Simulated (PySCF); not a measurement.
Gas-phase reaction: Cl2 + 2 H = 2 HCl

Method: PySCF energies plus ideal-gas RRHO corrections (1 bar). The comparison is the NASA 1993 polynomial table, which mixes measured and estimated data. † marks an energy on the PBE0/def2-TZVP geometry and frequencies; other levels use their own. CCSD(T) freezes the core. Open shells (unrestricted): H (multiplicity 2); the rest are closed-shell singlets. B3LYP is the form with VWN-RPA correlation. CCSD(T) isn't extrapolated to the basis-set limit; its ΔH°(298 K) is -622.4 kJ in def2-SVP and -626.5 kJ in def2-TZVPP. The harmonic model lacks anharmonicity and excited electronic states, which grow with temperature; levels with a mode under 35 cm⁻¹ are left out.

```csv
level,"ΔH°(298 K), kJ",minus table,"ΔG°(1200 K), kJ"
table,-620.6,-,-512.1
B3LYP/def2-TZVP†,-613.0,7.6,-504.7
CCSD(T)/def2-TZVPP†,-626.5,-5.9,-518.2
PBE/def2-TZVP†,-582.2,38.4,-473.9
PBE0/def2-QZVP†,-599.8,20.8,-491.5
PBE0/def2-TZVP,-594.8,25.8,-486.5
r2SCAN/def2-TZVP†,-606.4,14.2,-498.1
```
